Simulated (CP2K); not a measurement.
CP2K 2026.2, DFT, PBE, Gaussian and plane waves, DZVP-MOLOPT bases, GTH-PBE potentials: cubic fluorite HfO2, atoms displaced (Hf32O64), 96 atoms. Basis and mesh were picked for this test and aren't claimed converged.

- cell = 10.16, 10.16, 10.16 Å; 90, 90, 90°
- distance to the nearest atom = 2.09 to 2.20 Å
- SCF method = orbital transformation (no DIAGONALIZATION or MIXING section)
- task = scf
- basis = Hf=DZVP-MOLOPT-SR-GTH-q12 O=DZVP-MOLOPT-SR-GTH-q6
- GLOBAL/RUN_TYPE = ENERGY_FORCE
- GLOBAL/PRINT_LEVEL = LOW
- QS/METHOD = GPW
- QS/EPS_DEFAULT = 1e-12
- MGRID/CUTOFF = 400 Ry
- MGRID/REL_CUTOFF = 50 Ry
- SCF/SCF_GUESS = ATOMIC
- SCF/EPS_SCF = 1e-06
- SCF/OUTER_SCF/EPS_SCF = 1e-06
- GLOBAL/PREFERRED_DIAG_LIBRARY = ELPA (default)
- SCF/OT/ALGORITHM = STRICT (default)
- SCF/OT/N_HISTORY_VEC = 7 (default)
- MGRID/NGRIDS = 4 (default)
- basis functions = 1664

Machine: one whole node, Intel Xeon 6 (Granite Rapids), 96 cores on 1 socket, 2 hardware threads a core, 3 L3 cache groups, 3 NUMA nodes.

Wall times, medians of two to five repeats, each run alone on the node (launch to exit). Unless noted, each process is bound to its own block of adjacent cores. The times hold for this build (conda-forge: MPICH, OpenMP, OpenBLAS, FFTW, ScaLAPACK, ELPA, COSMA, DBCSR on BLAS). Scratch files lie in a memory file system.

All on 48 ranks. Base settings, kept where nothing else is said: SCF/MAX_SCF = 25, SCF/OT/MINIMIZER = DIIS, SCF/OT/PRECONDITIONER = FULL_SINGLE_INVERSE, SCF/OUTER_SCF/MAX_SCF = 12. The candidates, on 48 cores each, agree within 1.0 meV/atom in energy, 10 meV/Å in forces (largest component):
A. SCF/OT/PRECONDITIONER = FULL_S_INVERSE
B. SCF/OT/MINIMIZER = CG
C. SCF/MAX_SCF = 10, SCF/OUTER_SCF/MAX_SCF = 30
D. the base settings
E. SCF/OT/PRECONDITIONER = FULL_SINGLE

Question: Which choice gives the shortest wall time?

Answer: C (SCF/MAX_SCF = 10, SCF/OUTER_SCF/MAX_SCF = 30), 17 s. At the other end A takes 2.5× as long.

```json
[
 {"candidate": "C", "wall time": "17 s", "repeats": "2 runs within 3 %", "SCF steps (line-search steps included)": "35"},
 {"candidate": "D", "wall time": "20 s", "repeats": "2 runs within 3 %", "SCF steps (line-search steps included)": "42"},
 {"candidate": "B", "wall time": "26 s", "repeats": "2 runs within 1 %", "SCF steps (line-search steps included)": "76"},
 {"candidate": "E", "wall time": "28 s", "repeats": "2 runs within 1 %", "SCF steps (line-search steps included)": "63"},
 {"candidate": "A", "wall time": "43 s", "repeats": "2 runs within 1 %", "SCF steps (line-search steps included)": "104"}
]
```

From the slowest to the fastest: Most of it follows the count of iterations, 104 against 35.
